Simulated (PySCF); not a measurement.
Gas-phase reaction: InH2Cl + HCl + C3H6 (propylene) ⇌ InHCl2 + C3H8

Computed with PySCF and rigid-rotor harmonic-oscillator thermochemistry at 1 bar. † marks an energy on the PBE0/def2-TZVP geometry and frequencies; other levels use their own. CCSD(T) freezes the core. All species are closed-shell singlets. B3LYP is the form with VWN-RPA correlation. In: scalar-relativistic def2 core potential, no spin-orbit coupling. InH2Cl, InHCl2: computed as isolated molecules; such fragments, hydroxides, amides, oligomers or adducts are transient or little studied in the gas. CCSD(T) isn't extrapolated to the basis-set limit.

```json
[
 {"level": "B3LYP/def2-TZVP†", "ΔH°(298 K), kJ": "-211"},
 {"level": "BLYP/def2-TZVP†", "ΔH°(298 K), kJ": "-195"},
 {"level": "CCSD(T)/def2-TZVPP†", "ΔH°(298 K), kJ": "(withheld)"},
 {"level": "HF/def2-TZVP†", "ΔH°(298 K), kJ": "-220"},
 {"level": "M06-2X/def2-TZVP†", "ΔH°(298 K), kJ": "-242"},
 {"level": "PBE/def2-TZVP†", "ΔH°(298 K), kJ": "-220"},
 {"level": "PBE0/def2-TZVP", "ΔH°(298 K), kJ": "-234"},
 {"level": "r2SCAN/def2-TZVP†", "ΔH°(298 K), kJ": "-233"},
 {"level": "LDA/def2-TZVP†", "ΔH°(298 K), kJ": "(withheld)"},
 {"level": "ωB97M-V/def2-TZVP†", "ΔH°(298 K), kJ": "(withheld)"},
 {"level": "ωB97X-V/def2-TZVP†", "ΔH°(298 K), kJ": "(withheld)"}
]
```

Q: Fill in the missing entries.

A: 
- CCSD(T)/def2-TZVPP†, ΔH°(298 K), kJ: -220
- LDA/def2-TZVP†, ΔH°(298 K), kJ: -245
- ωB97M-V/def2-TZVP†, ΔH°(298 K), kJ: -228
- ωB97X-V/def2-TZVP†, ΔH°(298 K), kJ: -236
